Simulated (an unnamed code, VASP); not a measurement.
# SiOF in two plane-wave programs

Aim: how closely do two programs agree when they are given the same cell, functional and k mesh? The cell is invented: As first built, before any earlier steps moved the atoms: it takes the TiOF structure with some of its atoms replaced by other elements, volume scaled by an estimate. It may not be a known or stable phase. The cell comes out of the VASP series on this material, whose earlier steps may have relaxed, scaled or displaced it; both programs get it as it stands.

Program: the unnamed code. Level of theory: plane waves, with VASP 6.6.1 beside it; zone-centre phonons at BLYP. Results are calculated unless marked as measured.

### 1. The starting structure

Symmetry: P4/mmm, No. 123, tetragonal system. The conventional cell has a = 2.909 Å, b = 2.909 Å, c = 3.891 Å, α = 90.00°, β = 90.00°, γ = 90.00°. Nearest to Si lie 2 F at 1.95 Å and 4 O at 2.06 Å. Nearest to F lie 2 Si at 1.95 Å. O has 4 Si at 2.06 Å nearest. As first built, before any earlier steps moved the atoms: sites of the TiOF structure (space group 123) filled with other elements, volume scaled by an estimate. Farther neighbours and most contacts between anions are not listed.

### 2. VASP: zone-centre phonons, BLYP

Second derivatives magnify differences that forces hide, and they need a tight electronic threshold.

Lines of VASP's logs that name or quote its potential files are left out.

INCAR

```
SYSTEM = SiOF
PREC = Accurate
ENCUT = 520
EDIFF = 1E-08
NELM = 100
ISMEAR = 0
SIGMA = 0.05
LREAL = .FALSE.
ALGO = Normal
GGA = B5
ALDAX = 1
AGGAX = 1
AGGAC = 1
ALDAC = 0
LORBIT = 11
LWAVE = .FALSE.
LCHARG = .FALSE.
IBRION = 8
ISIF = 2
```

POSCAR

```
SiOF
1.0
    2.9090897815      0.0000000000      0.0000000000
    0.0000000000      2.9090897815      0.0000000000
    0.0000000000      0.0000000000      3.8913128445
Si F O
1 1 1
Direct
    0.0000000000      0.0000000000      0.0000000000
    0.0000000000      0.0000000000      0.5000000000
    0.5000000000      0.5000000000      0.0000000000
```

KPOINTS

```
Automatic mesh
0
Gamma
8 8 6
0 0 0
```

The projector-augmented-wave data sets are Si, F and O (PBE family, release 64).

Run with:

```bash
mpirun -np 1 vasp_std
```

Numbers of over 12 decimals in the logs are rounded to 6 here.

What it wrote:

```text
[banner, memory and clock lines left out]
running    1 mpi-ranks, on    1 nodes
 distrk:  each k-point on    1 cores,    1 groups
 distr:  one band on    1 cores,    1 groups

 POSCAR found type information on POSCAR SiF O
 POSCAR found :  3 types and       3 ions
|                                                                             |
|               ----> ADVICE to this user running VASP <----                  |
|                                                                             |
|     You enforced a specific xc type in the INCAR file but a different       |
|     [... a line on the potential file left out ...]
|     I HOPE YOU KNOW WHAT YOU ARE DOING!                                     |
|                                                                             |

 LDA part: xc-table for (Slater(with rela. corr.)+VWN5), standard interpolation
 POSCAR, INCAR and KPOINTS ok, starting setup
 FFT: planning ... GRIDC
 FFT: planning ... GRID_SOFT
 FFT: planning ... GRID
 WAVECAR not read
 entering main loop
       N       E                     dE             d eps       ncg     rms          rms(c)
DAV:   1     0.721641542751E+02    0.72164E+02   -0.91489E+03  1472   0.125E+03
DAV:   2    -0.143014030364E+02   -0.86466E+02   -0.80941E+02  1804   0.267E+02
DAV:   3    -0.179452554555E+02   -0.36439E+01   -0.35885E+01  1824   0.574E+01
DAV:   4    -0.179705983831E+02   -0.25343E-01   -0.25335E-01  1624   0.550E+00
DAV:   5    -0.179708269624E+02   -0.22858E-03   -0.22857E-03  1756   0.499E-01    0.894E+00
DAV:   6    -0.161240140577E+02    0.18468E+01   -0.71210E+00  1504   0.265E+01    0.387E+00
DAV:   7    -0.161027077208E+02    0.21306E-01   -0.28807E-01  1572   0.608E+00    0.199E+00
DAV:   8    -0.160992750421E+02    0.34327E-02   -0.29511E-02  1656   0.195E+00    0.659E-01
DAV:   9    -0.161007882733E+02   -0.15132E-02   -0.50015E-03  1672   0.807E-01    0.119E-01
DAV:  10    -0.161010187146E+02   -0.23044E-03   -0.83778E-04  1608   0.351E-01    0.623E-02
DAV:  11    -0.161009581411E+02    0.60573E-04   -0.17348E-04  1624   0.194E-01    0.184E-02
DAV:  12    -0.161009646935E+02   -0.65524E-05   -0.24671E-05  1576   0.516E-02    0.105E-02
DAV:  13    -0.161009646045E+02    0.88927E-07   -0.89116E-07  1700   0.961E-03    0.384E-03
DAV:  14    -0.161009646588E+02   -0.54278E-07   -0.54311E-07  1600   0.989E-03    0.571E-04
DAV:  15    -0.161009646612E+02   -0.24393E-08   -0.67363E-08  1632   0.275E-03
   1 F= -.16100965E+02 E0= -.16100488E+02  d E =-.952665E-03
 Linear response reoptimize wavefunctions to high precision
DAV:   1    -0.161009646631E+02   -0.18508E-08   -0.97296E-10  1072   0.365E-04
DAV:   2    -0.161009646631E+02    0.19554E-10   -0.96928E-11   816   0.963E-05
 Linear response DOF=           6
 Linear response progress:
  Degree of freedom:   1/  6
       N       E                     dE             d eps       ncg     rms          rms(c)
RMM:   1    -0.130261707627E-01   -0.13026E-01    0.17642E-02  4810   0.110E+00
RMM:   2    -0.129083613607E-01    0.11781E-03   -0.47236E-04  3825   0.198E-01    0.882E-02
RMM:   3    -0.126695100808E-01    0.23885E-03   -0.38606E-05  3718   0.546E-02    0.537E-02
RMM:   4    -0.124504112060E-01    0.21910E-03   -0.59497E-05  3640   0.723E-02    0.527E-03
RMM:   5    -0.124498946481E-01    0.51656E-06   -0.15112E-06  3798   0.119E-02    0.921E-04
RMM:   6    -0.124513576896E-01   -0.14630E-05   -0.34982E-08  3890   0.155E-03    0.355E-04
RMM:   7    -0.124507729831E-01    0.58471E-06   -0.56125E-09  3764   0.785E-04    0.762E-05
RMM:   8    -0.124506387270E-01    0.13426E-06   -0.31698E-10  3972   0.130E-04    0.395E-05
RMM:   9    -0.124505360299E-01    0.10270E-06   -0.19534E-10  3876   0.765E-05    0.592E-06
RMM:  10    -0.124505101407E-01    0.25889E-07    0.65872E-10  3970   0.145E-05    0.233E-06
RMM:  11    -0.124504954917E-01    0.14649E-07    0.49640E-10  3341   0.499E-06    0.453E-07
RMM:  12    -0.124505094496E-01   -0.13958E-07    0.24880E-10  1820   0.133E-06    0.156E-07
RMM:  13    -0.124505108545E-01   -0.14049E-08   -0.16064E-10  1401   0.129E-06    0.355E-08
 first order change of Fermi-energy   0.46520E-04
 force on displaced ion       1 direction 1 :   6.688   0.000   0.000
 Linear response progress:
  Degree of freedom:   2/  6
       N       E                     dE             d eps       ncg     rms          rms(c)
RMM:   1    -0.205836959796E-01   -0.20584E-01    0.51810E-02  3021   0.135E+00
RMM:   2    -0.203117512875E-01    0.27194E-03   -0.64562E-04  2290   0.217E-01    0.119E-01
RMM:   3    -0.199021729104E-01    0.40958E-03   -0.13894E-04  2225   0.840E-02    0.681E-02
RMM:   4    -0.196067814983E-01    0.29539E-03   -0.13535E-04  2229   0.837E-02    0.131E-02
RMM:   5    -0.195813450608E-01    0.25436E-04   -0.43462E-06  2227   0.210E-02    0.160E-03
RMM:   6    -0.195840947470E-01   -0.27497E-05   -0.74593E-08  2315   0.202E-03    0.612E-04
RMM:   7    -0.195842049894E-01   -0.11024E-06   -0.17552E-08  2260   0.141E-03    0.812E-05
RMM:   8    -0.195838901530E-01    0.31484E-06   -0.69942E-10  2302   0.177E-04    0.242E-05
RMM:   9    -0.195838425349E-01    0.47618E-07   -0.30921E-10  2332   0.536E-05    0.105E-05
RMM:  10    -0.195838350574E-01    0.74776E-08   -0.19438E-09  2358   0.256E-05    0.188E-06
 first order change of Fermi-energy   0.27492E-04
 force on displaced ion       1 direction 3 :  -0.000   0.000   3.518
 Linear response progress:
  Degree of freedom:   3/  6
       N       E                     dE             d eps       ncg     rms          rms(c)
RMM:   1    -0.530931895245E+00   -0.53093E+00    0.60962E-01  4141   0.563E+00
RMM:   2    -0.529079397384E+00    0.18525E-02   -0.71431E-03  3707   0.652E-01    0.113E-01
RMM:   3    -0.530491880374E+00   -0.14125E-02   -0.34264E-04  3335   0.162E-01    0.635E-02
RMM:   4    -0.532127508544E+00   -0.16356E-02   -0.14531E-04  3176   0.101E-01    0.107E-02
RMM:   5    -0.532211658087E+00   -0.84150E-04   -0.55784E-06  3799   0.185E-02    0.220E-03
RMM:   6    -0.532164746339E+00    0.46912E-04   -0.32468E-07  3455   0.496E-03    0.400E-04
RMM:   7    -0.532170511583E+00   -0.57652E-05   -0.16099E-08  3833   0.119E-03    0.150E-04
RMM:   8    -0.532169830514E+00    0.68107E-06   -0.11876E-09  3872   0.391E-04    0.202E-05
RMM:   9    -0.532169725497E+00    0.10502E-06    0.60773E-11  4019   0.562E-05    0.481E-06
RMM:  10    -0.532169816570E+00   -0.91073E-07    0.44343E-11  3812   0.115E-05    0.220E-06
RMM:  11    -0.532169821626E+00   -0.50556E-08    0.12057E-10  3363   0.530E-06    0.323E-07
 first order change of Fermi-energy   0.76972E-04
 force on displaced ion       2 direction 1 :  -2.584   0.000   0.000
 Linear response progress:
  Degree of freedom:   4/  6
       N       E                     dE             d eps       ncg     rms          rms(c)
RMM:   1    -0.541390794534E+00   -0.54139E+00    0.10531E+00  2554   0.616E+00
RMM:   2    -0.543353315911E+00   -0.19625E-02   -0.79045E-03  2224   0.780E-01    0.190E-01
RMM:   3    -0.544945845814E+00   -0.15925E-02   -0.58160E-04  2026   0.206E-01    0.101E-01
RMM:   4    -0.546777774077E+00   -0.18319E-02   -0.25238E-04  2008   0.143E-01    0.232E-02
RMM:   5    -0.547048925781E+00   -0.27115E-03   -0.13837E-05  2297   0.350E-02    0.462E-03
RMM:   6    -0.547005899056E+00    0.43027E-04   -0.11406E-06  2138   0.827E-03    0.131E-03
RMM:   7    -0.547010362408E+00   -0.44634E-05   -0.48919E-08  2358   0.204E-03    0.321E-04
RMM:   8    -0.547010174489E+00    0.18792E-06   -0.35159E-09  2271   0.549E-04    0.110E-04
RMM:   9    -0.547010837223E+00   -0.66273E-06    0.87961E-10  2444   0.154E-04    0.196E-05
RMM:  10    -0.547010984866E+00   -0.14764E-06    0.31030E-09  2482   0.303E-05    0.645E-06
RMM:  11    -0.547011026725E+00   -0.41859E-07    0.10830E-09  2383   0.127E-05    0.169E-06
RMM:  12    -0.547011060544E+00   -0.33819E-07    0.13439E-09  1941   0.367E-06    0.694E-07
RMM:  13    -0.547011054762E+00    0.57817E-08   -0.20814E-10  1131   0.185E-06    0.910E-08
 first order change of Fermi-energy  -0.10715E-04
 force on displaced ion       2 direction 3 :   0.000  -0.000   3.760
 Linear response progress:
  Degree of freedom:   5/  6
       N       E                     dE             d eps       ncg     rms          rms(c)
RMM:   1    -0.358097284441E+00   -0.35810E+00    0.43593E-01  4362   0.468E+00
RMM:   2    -0.359142506003E+00   -0.10452E-02   -0.51947E-03  3736   0.549E-01    0.166E-01
RMM:   3    -0.360561540081E+00   -0.14190E-02   -0.41968E-04  3220   0.164E-01    0.923E-02
RMM:   4    -0.362405584053E+00   -0.18440E-02   -0.30296E-04  3244   0.148E-01    0.243E-02
RMM:   5    -0.362531961648E+00   -0.12638E-03   -0.14273E-05  3808   0.370E-02    0.182E-03
RMM:   6    -0.362522910189E+00    0.90515E-05   -0.25286E-07  3861   0.378E-03    0.117E-03
RMM:   7    -0.362523401907E+00   -0.49172E-06   -0.24749E-08  3937   0.169E-03    0.121E-04
RMM:   8    -0.362524332494E+00   -0.93059E-06   -0.24210E-09  4044   0.235E-04    0.573E-05
RMM:   9    -0.362524638110E+00   -0.30562E-06   -0.15701E-09  4001   0.493E-05    0.257E-05
RMM:  10    -0.362524689705E+00   -0.51595E-07   -0.60685E-10  4012   0.388E-05    0.227E-06
RMM:  11    -0.362524698586E+00   -0.88812E-08   -0.38070E-09  3499   0.552E-06    0.826E-07
 first order change of Fermi-energy  -0.13195E-03
 force on displaced ion       3 direction 1 :   6.684   0.000   0.000
 Linear response progress:
  Degree of freedom:   6/  6
       N       E                     dE             d eps       ncg     rms          rms(c)
RMM:   1    -0.381700896533E+00   -0.38170E+00    0.22646E-01  2431   0.428E+00
RMM:   2    -0.378580874320E+00    0.31200E-02   -0.83433E-03  2260   0.495E-01    0.162E-01
RMM:   3    -0.379929382990E+00   -0.13485E-02   -0.38886E-04  2125   0.167E-01    0.940E-02
RMM:   4    -0.381637113459E+00   -0.17077E-02   -0.30484E-04  2095   0.142E-01    0.177E-02
RMM:   5    -0.381677137350E+00   -0.40024E-04   -0.11482E-05  2259   0.312E-02    0.150E-03
RMM:   6    -0.381688356464E+00   -0.11219E-04   -0.16153E-07  2364   0.301E-03    0.785E-04
RMM:   7    -0.381686313500E+00    0.20430E-05   -0.24475E-08  2327   0.155E-03    0.116E-04
RMM:   8    -0.381688713473E+00   -0.24000E-05   -0.18876E-09  2233   0.297E-04    0.516E-05
RMM:   9    -0.381688736595E+00   -0.23122E-07   -0.23188E-10  2362   0.135E-04    0.941E-06
RMM:  10    -0.381688639050E+00    0.97544E-07   -0.31163E-10  2329   0.209E-05    0.467E-06
RMM:  11    -0.381688676826E+00   -0.37776E-07   -0.10832E-09  2235   0.125E-05    0.496E-07
RMM:  12    -0.381688689324E+00   -0.12498E-07   -0.34753E-10  1553   0.227E-06    0.136E-07
RMM:  13    -0.381688687203E+00    0.21215E-08    0.53546E-10  1140   0.178E-06    0.356E-08
 first order change of Fermi-energy   0.44538E-03
 force on displaced ion       3 direction 3 :   0.000   0.000  -6.865
 Linear response finished
```

Parts of OUTCAR (step 2):

```text
ion  position               nearest neighbor table
   1  0.000  0.000  0.000-   2 1.95   2 1.95   3 2.06   3 2.06   3 2.06   3 2.06
   2  0.000  0.000  0.500-   1 1.95   1 1.95
   3  0.500  0.500  0.000-   1 2.06   1 2.06   1 2.06   1 2.06

  LATTYP: Found a simple tetragonal cell.
 ALAT       =     2.9090897815
 C/A-ratio  =     1.3376393088

 Subroutine GETGRP returns: Found 16 space group operations
 (whereof 16 operations were pure point group operations)

The static configuration has the point symmetry D_4h.

 Found     60 irreducible k-points:

   k-points           NKPTS =     60   k-points in BZ     NKDIM =     60   number of bands    NBANDS=     12

   dimension x,y,z NGX =    24 NGY =   24 NGZ =   30
   dimension x,y,z NGXF=    48 NGYF=   48 NGZF=   60

   ENCUT  =  520.0 eV  38.22 Ry    6.18 a.u.   5.41  5.41  7.24*2*pi/ulx,y,z

   NELECT =      17.0000    total number of electrons

 k-points in reciprocal lattice and weights: Automatic mesh
   0.00000000  0.00000000  0.00000000       0.003
   0.12500000  0.00000000  0.00000000       0.010
   0.25000000  0.00000000  0.00000000       0.010
   0.37500000  0.00000000  0.00000000       0.010
   0.50000000  0.00000000  0.00000000       0.005
   0.12500000  0.12500000  0.00000000       0.010
   0.25000000  0.12500000  0.00000000       0.021
   0.37500000  0.12500000  0.00000000       0.021
   0.50000000  0.12500000  0.00000000       0.010
[...]
0.50000000  0.37500000  0.50000000       0.010
   0.50000000  0.50000000  0.50000000       0.003

 average (electrostatic) potential at core
       1 -85.6958       2 -74.9767       3 -70.7961

  Total        0.0045315      0.0045315      0.0002465      0.0000000      0.0000000      0.0000000
  in kB        0.2204669      0.2204669      0.0119941      0.0000000      0.0000000      0.0000000
  external PRESSURE =       0.1509760 kB  Pullay stress =       0.0000000 kB

  energy-cutoff  :      520.00
  volume of cell :       32.93
      direct lattice vectors                 reciprocal lattice vectors
     2.909089782  0.000000000  0.000000000     0.343750133  0.000000000  0.000000000
     0.000000000  2.909089782  0.000000000     0.000000000  0.343750133  0.000000000
     0.000000000  0.000000000  3.891312844     0.000000000  0.000000000  0.256982679

 POSITION                                       TOTAL-FORCE (eV/Angst)
 -----------------------------------------------------------------------------------
      0.00000      0.00000      0.00000         0.000000      0.000000      0.000000
      0.00000      0.00000      1.94566         0.000000      0.000000      0.000000
      1.45454      1.45454      0.00000         0.000000      0.000000      0.000000
 -----------------------------------------------------------------------------------
    total drift:                                0.000000     -0.000000     -0.000000

 Eigenvectors and eigenvalues of the dynamical matrix
 ----------------------------------------------------

   1 f  =   11.870340 THz    74.583549 2PiTHz  395.951938 cm-1    49.091761 meV
             X         Y         Z           dx          dy          dz
      0.000000  0.000000  0.000000    -0.000000    0.000000   -0.360785
      0.000000  0.000000  1.945656     0.000000   -0.000000   -0.352859
      1.454545  1.454545  0.000000    -0.000000    0.000000    0.863322

   2 f  =    6.929357 THz    43.538432 2PiTHz  231.138459 cm-1    28.657504 meV
             X         Y         Z           dx          dy          dz
      0.000000  0.000000  0.000000    -0.173299    0.381796   -0.000000
      0.000000  0.000000  1.945656     0.344657   -0.759317   -0.000000
      1.454545  1.454545  0.000000    -0.148363    0.326859   -0.000000

   3 f  =    6.929357 THz    43.538432 2PiTHz  231.138459 cm-1    28.657504 meV
             X         Y         Z           dx          dy          dz
      0.000000  0.000000  0.000000     0.381796    0.173299   -0.000000
      0.000000  0.000000  1.945656    -0.759317   -0.344657   -0.000000
      1.454545  1.454545  0.000000     0.326859    0.148363    0.000000

   4 f  =    0.013311 THz     0.083637 2PiTHz    0.444014 cm-1     0.055051 meV
             X         Y         Z           dx          dy          dz
      0.000000  0.000000  0.000000     0.000000   -0.000000    0.666526
      0.000000  0.000000  1.945656     0.000000   -0.000000    0.549929
      1.454545  1.454545  0.000000     0.000000   -0.000000    0.503311

   5 f/i=    0.020268 THz     0.127346 2PiTHz    0.676058 cm-1     0.083820 meV
             X         Y         Z           dx          dy          dz
      0.000000  0.000000  0.000000     0.343730   -0.570420   -0.000000
      0.000000  0.000000  1.945656     0.284502   -0.472130   -0.000000
      1.454545  1.454545  0.000000     0.259414   -0.430497   -0.000000

   6 f/i=    0.020268 THz     0.127346 2PiTHz    0.676058 cm-1     0.083820 meV
             X         Y         Z           dx          dy          dz
      0.000000  0.000000  0.000000    -0.570420   -0.343730    0.000000
      0.000000  0.000000  1.945656    -0.472130   -0.284502    0.000000
      1.454545  1.454545  0.000000    -0.430497   -0.259414    0.000000

   7 f/i=   10.725141 THz    67.388048 2PiTHz  357.752191 cm-1    44.355599 meV
             X         Y         Z           dx          dy          dz
      0.000000  0.000000  0.000000     0.000000   -0.000000   -0.652363
      0.000000  0.000000  1.945656     0.000000    0.000000    0.757013
      1.454545  1.454545  0.000000    -0.000000    0.000000    0.036783

   8 f/i=   13.231536 THz    83.136191 2PiTHz  441.356525 cm-1    54.721210 meV
             X         Y         Z           dx          dy          dz
      0.000000  0.000000  0.000000    -0.162645   -0.595161   -0.000000
      0.000000  0.000000  1.945656     0.007465    0.027315   -0.000000
      1.454545  1.454545  0.000000     0.207323    0.758647    0.000000

   9 f/i=   13.231536 THz    83.136191 2PiTHz  441.356525 cm-1    54.721210 meV
             X         Y         Z           dx          dy          dz
      0.000000  0.000000  0.000000     0.595161   -0.162645    0.000000
      0.000000  0.000000  1.945656    -0.027315    0.007465   -0.000000
      1.454545  1.454545  0.000000    -0.758647    0.207323   -0.000000

 ELASTIC MODULI CONTR FROM IONIC RELAXATION (kBar)
 Direction    XX          YY          ZZ          XY          YZ          ZX
 --------------------------------------------------------------------------------
 XX           0.0000      0.0000      0.0000      0.0000      0.0000      0.0000
 YY           0.0000      0.0000      0.0000      0.0000      0.0000      0.0000
 ZZ           0.0000      0.0000      0.0000      0.0000      0.0000      0.0000
 XY           0.0000      0.0000      0.0000      0.0000      0.0000      0.0000
 YZ           0.0000      0.0000      0.0000      0.0000      0.0000      0.0000
 ZX           0.0000      0.0000      0.0000      0.0000      0.0000      0.0000
 --------------------------------------------------------------------------------
```

Energies printed during the response cycles are not total energies of the cell.

[end of part 1 of 2]

[Lines on the potential files, build, host, timing and source positions are cut from VASP's logs without a mark.]

[Logs are printed without paths, hosts, clocks, repeated set-up lines and the standing remarks that a program may print on its own settings, such as how far it seeks lower states.]

[Hosts, paths, dates, database ids (printed as entryN), source tags and the programs' standing remarks are cut or masked in the printed files.]
